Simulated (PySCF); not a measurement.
Gas-phase reaction: 3 N + 3 SiHCl + SiHCl3 ⇌ 2 SiCl3NH2 + Si2N

Energies from PySCF (xtb for GFN2), thermal terms from the rigid-rotor harmonic-oscillator model, ideal gas at 1 bar. † marks an energy on the PBE0/def2-TZVP geometry and frequencies; other levels use their own. Open shells (unrestricted): N (multiplicity 4), Si2N (multiplicity 2); the rest are closed-shell singlets. GFN2 has no spin-polarisation term. Spin-orbit splitting is ignored; it lowers the true energy and changes the entropy of Si2N. SiHCl, SiCl3NH2: computed as isolated molecules; such fragments, hydroxides, amides, oligomers or adducts are transient or little studied in the gas.

```json
[
 {"level": "BLYP/def2-TZVP†", "ΔH°(298 K), kJ": "-1890"},
 {"level": "GFN2-xTB", "ΔH°(298 K), kJ": "?"},
 {"level": "PBE/def2-SVP", "ΔH°(298 K), kJ": "-1985"},
 {"level": "PBE0/def2-QZVP†", "ΔH°(298 K), kJ": "?"},
 {"level": "PBE0/def2-TZVP", "ΔH°(298 K), kJ": "-1911"},
 {"level": "r2SCAN/def2-TZVP†", "ΔH°(298 K), kJ": "?"}
]
```

Problem. Some entries are withheld; supply them.

Solution. 
- GFN2-xTB, ΔH°(298 K), kJ: -2665
- PBE0/def2-QZVP†, ΔH°(298 K), kJ: -1925
- r2SCAN/def2-TZVP†, ΔH°(298 K), kJ: -1915
